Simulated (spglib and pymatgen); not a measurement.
```cif
data_Fe12Ge4
_chemical_formula_sum 'Fe12 Ge4'
_space_group_name_H-M_alt 'Fm-3m'
_space_group_IT_number 225
_space_group_name_Hall '-F 4 2 3'
_cell_length_a 5.75117
_cell_length_b 5.75117
_cell_length_c 5.75117
_cell_angle_alpha 90.000
_cell_angle_beta 90.000
_cell_angle_gamma 90.000
loop_
_atom_site_label
_atom_site_type_symbol
_atom_site_symmetry_multiplicity
_atom_site_Wyckoff_symbol
_atom_site_fract_x
_atom_site_fract_y
_atom_site_fract_z
_atom_site_occupancy
Fe1 Fe 4 b 0.50000 0.50000 0.50000 1
Fe2 Fe 8 c 0.25000 0.25000 0.25000 1
Ge1 Ge 4 a 0.00000 0.00000 0.00000 1
```

Q: Decompose the zone-centre vibrations into irreducible representations and say which are IR or Raman active.

A: Point group m-3m, 4 atoms in the primitive cell, 12 modes. Γ = T2g + 3T1u. Acoustic: T1u. IR active: 2T1u. Raman active: T2g. Silent: none. (Labels as in phonopy's character tables, standard setting.)

Coordinates from mp-20711 of the Materials Project (computed, not measured). Worked out with spglib and pymatgen to 0.01 Å.
